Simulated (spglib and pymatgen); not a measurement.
Data:

```xyz
40
Lattice="6.0760 0.0000 0.0000 0.0000 11.9665 0.0000 0.0000 0.0000 14.3913" Properties=species:S:1:pos:R:3 pbc="T T T"
Tc     5.4556     7.5200     4.6091
Tc     0.6204     4.4465     9.7822
Tc     3.6584     4.4465    11.8048
Tc     2.4176     7.5200     2.5866
Tc     2.4176    10.4297     9.7822
Tc     3.6584     1.5367     4.6091
Tc     0.6204     1.5367     2.5866
Tc     5.4556    10.4297    11.8048
Cl     4.5685     6.1302     6.1291
Cl     1.5075     5.8363     8.2622
Cl     4.5455     5.8363    13.3248
Cl     1.5305     6.1302     1.0665
Cl     1.5305    11.8195     8.2622
Cl     4.5455     0.1469     6.1291
Cl     1.5075     0.1469     1.0665
Cl     4.5685    11.8195    13.3248
Cl     3.4843     8.8532     4.4130
Cl     2.5917     3.1133     9.9784
Cl     5.6298     3.1133    11.6086
Cl     0.4463     8.8532     2.7827
Cl     0.4463     9.0966     9.9784
Cl     5.6298     2.8699     4.4130
Cl     2.5917     2.8699     2.7827
Cl     3.4843     9.0966    11.6086
Cl     1.3492     6.1833     4.4124
Cl     4.7269     5.7832     9.9790
Cl     1.6888     5.7832    11.6081
Cl     4.3872     6.1833     2.7833
Cl     4.3872    11.7664     9.9790
Cl     1.6888     0.2001     4.4124
Cl     4.7269     0.2001     2.7833
Cl     1.3492    11.7664    11.6081
Cl     3.3045     8.9129     1.0701
Cl     2.7716     3.0536    13.3212
Cl     5.8096     3.0536     8.2658
Cl     0.2664     8.9129     6.1255
Cl     0.2664     9.0368    13.3212
Cl     5.8096     2.9296     1.0701
Cl     2.7716     2.9296     6.1255
Cl     3.3045     9.0368     8.2658
```

Problem. Determine the space group and list the independent atoms.

Solution. Orthorhombic, point group mmm, Pearson symbol oP40; the primitive cell holds 40 atoms. Sites, in one of the equivalent choices of origin:

Space group Pbca (No. 61); a = 6.076 Å, b = 11.966 Å, c = 14.391 Å, α = β = γ = 90.00°

```
atom  site  symmetry       x       y       z
----  ----  --------  ------  ------  ------
Tc      8c         1  0.1021  0.1284  0.1797
Cl      8c         1  0.2481  0.0123  0.0741
Cl      8c         1  0.4265  0.2398  0.1934
Cl      8c         1  0.2780  0.0167  0.3066
Cl      8c         1  0.4562  0.2448  0.4256
```

Structure: Materials Project mp-27780, relaxed with DFT. (spglib and pymatgen; tolerance 0.01 Å.)
